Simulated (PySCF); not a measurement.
Gas-phase reaction: B(OCH₃)₃ + 3 HCHO (formaldehyde) → HBO₂ + 2 CH₃OH + 2 CH₃CO (acetyl)

Energies from PySCF, thermal terms from the rigid-rotor harmonic-oscillator model, ideal gas at 1 bar. † marks an energy on the PBE0/def2-TZVP geometry and frequencies; other levels use their own. CCSD(T) freezes the core. 6-31G* has spherical d functions here. Open shells (unrestricted): CH₃CO (acetyl) (multiplicity 2); the rest are closed-shell singlets. B3LYP is the form with VWN-RPA correlation. CCSD(T) isn't extrapolated to the basis-set limit. The harmonic model lacks anharmonicity and excited electronic states, which grow with temperature; levels with a mode under 35 cm⁻¹ are left out. Internal rotation in B(OCH₃)₃, CH₃OH, CH₃CO (acetyl) is treated as a harmonic vibration of one conformer, which makes the entropy rough.

ΔH° and ΔS° at 298 K: B3LYP/def2-TZVP† 240 kJ, 202 J/K; BLYP/def2-TZVP† 221 kJ, 202 J/K; CCSD(T)/def2-SVP† 296 kJ, 202 J/K; HF/6-31G* 269 kJ, 214 J/K; HF/def2-TZVP† 224 kJ, 202 J/K.

Q: With the heat capacities included, give log10 K (1 bar) at 500, 1000, 1400, 1600, 2000 K from B3LYP/def2-TZVP†, BLYP/def2-TZVP†, CCSD(T)/def2-SVP†, HF/6-31G*, HF/def2-TZVP†.

A: 
```
T (K)  B3LYP/def2-TZVP†  BLYP/def2-TZVP†  CCSD(T)/def2-SVP†  HF/6-31G*  HF/def2-TZVP†
-----  ----------------  ---------------  -----------------  ---------  -------------
500               -14.5            -12.6              -20.4      -16.9          -12.8
1000               -1.9             -0.9               -4.8       -2.8           -1.1
1400                1.6              2.3               -0.5        1.2            2.2
1600                2.7              3.3                0.9        2.5            3.2
2000                4.2              4.7                2.7        4.1            4.6
```
